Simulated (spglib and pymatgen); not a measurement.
```cif
data_Pr10Sn6
_chemical_formula_sum 'Pr10 Sn6'
_space_group_name_H-M_alt 'P63/mcm'
_space_group_IT_number 193
_space_group_name_Hall '-P 6c 2'
_cell_length_a 9.37719
_cell_length_b 9.37719
_cell_length_c 6.93844
_cell_angle_alpha 90.000
_cell_angle_beta 90.000
_cell_angle_gamma 120.000
loop_
_atom_site_label
_atom_site_type_symbol
_atom_site_symmetry_multiplicity
_atom_site_Wyckoff_symbol
_atom_site_fract_x
_atom_site_fract_y
_atom_site_fract_z
_atom_site_occupancy
Pr1 Pr 4 d 0.33333 0.66667 0.00000 1
Pr2 Pr 6 g 0.24484 0.24484 0.75000 1
Sn1 Sn 6 g 0.39229 0.39229 0.25000 1
```

Compute the powder pattern for Cu Kα radiation (λ = 1.54184 Å).

Simulated powder pattern, Cu Kα, λ = 1.54184 Å (kinematic, ideal powder, no thermal factors, no anomalous dispersion; the 30 strongest lines at most, above 1 %, up to 2θ = 90°):

```json
[
 {"2θ (°)": "10.89", "I/Imax (%)": "5.4", "hkl": "(1 0 -1 0)"},
 {"2θ (°)": "25.68", "I/Imax (%)": "19", "hkl": "(0002)"},
 {"2θ (°)": "27.97", "I/Imax (%)": "18", "hkl": "(1 0 -1 2)"},
 {"2θ (°)": "29.09", "I/Imax (%)": "31", "hkl": "(2 1 -3 0)"},
 {"2θ (°)": "31.88", "I/Imax (%)": "100", "hkl": "(2 1 -3 1)"},
 {"2θ (°)": "32.10", "I/Imax (%)": "84", "hkl": "(1 1 -2 2)"},
 {"2θ (°)": "33.09", "I/Imax (%)": "45", "hkl": "(3 0 -3 0)"},
 {"2θ (°)": "33.99", "I/Imax (%)": "6.4", "hkl": "(2 0 -2 2)"},
 {"2θ (°)": "40.62", "I/Imax (%)": "6.4", "hkl": "(2 2 -4 1)"},
 {"2θ (°)": "42.18", "I/Imax (%)": "11", "hkl": "(3 1 -4 1)"},
 {"2θ (°)": "46.77", "I/Imax (%)": "20", "hkl": "(2 2 -4 2)"},
 {"2θ (°)": "49.34", "I/Imax (%)": "29", "hkl": "(2 1 -3 3)"},
 {"2θ (°)": "50.74", "I/Imax (%)": "12", "hkl": "(3 2 -5 1)"},
 {"2θ (°)": "51.57", "I/Imax (%)": "8.7", "hkl": "(4 1 -5 0)"},
 {"2θ (°)": "52.20", "I/Imax (%)": "14", "hkl": "(4 0 -4 2)"},
 {"2θ (°)": "52.77", "I/Imax (%)": "12", "hkl": "(0004)"},
 {"2θ (°)": "60.31", "I/Imax (%)": "7.7", "hkl": "(4 2 -6 0)"},
 {"2θ (°)": "60.75", "I/Imax (%)": "7.3", "hkl": "(3 3 -6 1)"},
 {"2θ (°)": "61.39", "I/Imax (%)": "7.2", "hkl": "(2 1 -3 4)"},
 {"2θ (°)": "63.21", "I/Imax (%)": "16", "hkl": "(5 0 -5 2)"},
 {"2θ (°)": "63.72", "I/Imax (%)": "13", "hkl": "(3 0 -3 4)"},
 {"2θ (°)": "64.19", "I/Imax (%)": "5.7", "hkl": "(3 2 -5 3)"},
 {"2θ (°)": "65.38", "I/Imax (%)": "5.8", "hkl": "(5 1 -6 1)"},
 {"2θ (°)": "65.51", "I/Imax (%)": "5.5", "hkl": "(3 3 -6 2)"},
 {"2θ (°)": "75.13", "I/Imax (%)": "8.2", "hkl": "(2 1 -3 5)"},
 {"2θ (°)": "76.91", "I/Imax (%)": "5.4", "hkl": "(4 1 -5 4)"},
 {"2θ (°)": "77.00", "I/Imax (%)": "4.5", "hkl": "(6 1 -7 0)"},
 {"2θ (°)": "84.24", "I/Imax (%)": "6.1", "hkl": "(4 2 -6 4)"},
 {"2θ (°)": "86.73", "I/Imax (%)": "5.0", "hkl": "(1 1 -2 6)"},
 {"2θ (°)": "88.96", "I/Imax (%)": "9.7", "hkl": "(5 3 -8 2)+(7 0 -7 2)"}
]
```

Structure: Materials Project mp-1189687, relaxed with DFT. Analysis: spglib and pymatgen, 0.01 Å.
